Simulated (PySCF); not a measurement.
Sn(H)3(NMe2) (C₂H₉NSn), SMILES C[N]([SnH3])C.

The structure is a stationary point at B3LYP-D3(BJ)/def2-SVP. The structure was generated by enumeration; whether it is a known compound was not checked. The def2 effective core potentials stand for the cores of Sn; spin–orbit coupling is left out.

Computed with CAM-B3LYP/def2-TZVP in PySCF.

Symmetry labels are those of the subgroup Cs that the program uses (full group Cs).

**Question.** List the valence orbital energies around the gap with their symmetry. (The exact figures need the calculation; the answer reports its results.)

**Answer.** 
| orbital | symmetry | energy (eV) |
|---|---|---|
| HOMO−7 | A' | -13.81 |
| HOMO−6 | A" | -13.79 |
| HOMO−5 | A" | -12.21 |
| HOMO−4 | A" | -11.68 |
| HOMO−3 | A' | -10.60 |
| HOMO−2 | A" | -10.53 |
| HOMO−1 | A' | -10.14 |
| HOMO | A' | -7.34 |
| LUMO | A' | 0.77 |
| LUMO+1 | A' | 1.41 |
| LUMO+2 | A" | 1.89 |
| LUMO+3 | A' | 1.96 |
